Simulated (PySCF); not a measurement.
Isomers of C2H6N2O. All species are isolated molecules in the gas phase. One relaxed conformer stands for each flexible species; it need not be the lowest. Strings in code marks are SMILES.

The four lowest singlet excitations (Tamm–Dancoff). The numbers are results of PySCF with PBE-D3(BJ)/def2-TZVP // r2SCAN-D4/def2-TZVP, not measurements. Excitations are Tamm–Dancoff values on a coarser integration grid. The basis has no diffuse functions, so Rydberg states are missing or too high.

| state | energy (eV) | wavelength (nm) | oscillator strength |
|---|---|---|---|
| S1 | 5.50 | 226 | 0.007 |
| S2 | 5.87 | 211 | 0.036 |
| S3 | 5.99 | 207 | 0.004 |
| S4 | 6.24 | 199 | 0.023 |

Problem. Name which member gives these states.
A) `[H]/N=C(\O)NC` (C–N–C–O torsion -171°, N–C–O–H torsion -2°)
B) `N/C=N\CO` (C–N–C–O torsion -52°, N–C–O–H torsion -61°)
C) `NCNC=O`
D) `NC/N=C\O`

Solution. D, `NC/N=C\O`
